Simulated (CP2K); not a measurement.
Two runs for the F K edge of trifluoromethylpyrazine. Run A: CP2K XAS_TDP, all-electron GAPW, PBEh(45%), aug-cc-pVDZ, TDA, no relativity. Run B differs in one setting.

First lines with a strength over 0.0015. A:

```
            atom  energy (eV)  states  strength, one atom
F1 (bonded to C)       683.04       1              0.0146
                       683.92       1              0.0039
                       685.06       1              0.0152
                       685.54       1              0.0110
                       686.24       1              0.0040
```

B:

| atom | energy (eV) | states | strength, one atom |
| --- | --- | --- | --- |
| F1 (bonded to C) | 689.45 | 1 | 0.0145 |
|  | 690.33 | 1 | 0.0039 |
|  | 691.48 | 1 | 0.0150 |
|  | 691.96 | 1 | 0.0109 |
|  | 692.65 | 1 | 0.0039 |

Which was it: the functional, scalar relativity switched on, the basis, GW2X switched on?

GW2X switched on. GW2X shifts an atom's lines together and keeps their spacings. Against PBEh(45%) in aug-cc-pVDZ, the leading line moves by +6.41 eV, to 689.45 eV.

Wall times in the study that this comes from, which may hold more runs than are used here (CP2K, core-level spectrum, PBEh(45%), all-electron, C5H3F3N2, 13 atoms, basis aug-cc-pVDZ): 2 runs, 50 s to 2.1 min each, on 2 threads of Arm Neoverse V2, shared host.

[Banner, clock and machine lines of the logs are left out without a mark of their own.]

[Logs are printed without paths, hosts, clocks, repeated set-up lines and the standing remarks that a program may print on its own settings, such as how far it seeks lower states.]

[Hosts, paths, dates, database ids (printed as entryN), source tags and the programs' standing remarks are cut or masked in the printed files.]
